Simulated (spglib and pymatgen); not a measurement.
Ti6O: one structure

```cif
data_O2Ti12
_chemical_formula_sum 'Ti12 O2'
_space_group_name_H-M_alt 'P-31c'
_space_group_IT_number 163
_space_group_name_Hall '-P 3 2c'
_cell_length_a 5.10530
_cell_length_b 5.10530
_cell_length_c 9.45492
_cell_angle_alpha 90.000
_cell_angle_beta 90.000
_cell_angle_gamma 120.000
loop_
_atom_site_label
_atom_site_type_symbol
_atom_site_symmetry_multiplicity
_atom_site_Wyckoff_symbol
_atom_site_fract_x
_atom_site_fract_y
_atom_site_fract_z
_atom_site_occupancy
Ti1 Ti 12 i 0.33619 0.00439 0.38118 1
O1 O 2 d 0.66667 0.33333 0.25000 1
```

Task: List the strongest reflections for Mo Kα radiation (λ = 0.71073 Å).

Result: Simulated powder pattern, Mo Kα, λ = 0.71073 Å (kinematic, ideal powder, no thermal factors, no anomalous dispersion; the 30 strongest lines at most, above 1 %, up to 2θ = 45°):

| 2θ (°) | I/Imax (%) | hkl |
|---|---|---|
| 10.18 | 2.5 | (1 0 -1 1) |
| 16.00 | 19 | (1 1 -2 0) |
| 17.29 | 22 | (0004) |
| 18.21 | 100 | (2 -1 -1 2)+(1 1 -2 2) |
| 23.65 | 19 | (1 1 -2 4)+(2 -1 -1 4) |
| 27.91 | 19 | (3 0 -3 0) |
| 30.74 | 17 | (2 -1 -1 6)+(1 1 -2 6) |
| 32.33 | 2.1 | (2 2 -4 0) |
| 33.02 | 17 | (3 0 -3 4) |
| 33.52 | 13 | (2 2 -4 2)+(4 -2 -2 2) |
| 35.00 | 2.5 | (0008) |
| 36.89 | 3.9 | (4 -2 -2 4)+(2 2 -4 4) |
| 38.70 | 2.7 | (1 1 -2 8)+(2 -1 -1 8) |
| 41.99 | 5.6 | (2 2 -4 6)+(4 -2 -2 6) |
| 43.22 | 1.5 | (4 1 -5 0)+(3 -1 -2 8) |
| 44.16 | 9.7 | (5 -1 -4 2)+(4 1 -5 2) |

The structure is the DFT-relaxed one (GGA, GGA+U or r2SCAN) of Materials Project entry mp-554098. (spglib and pymatgen; tolerance 0.01 Å.)
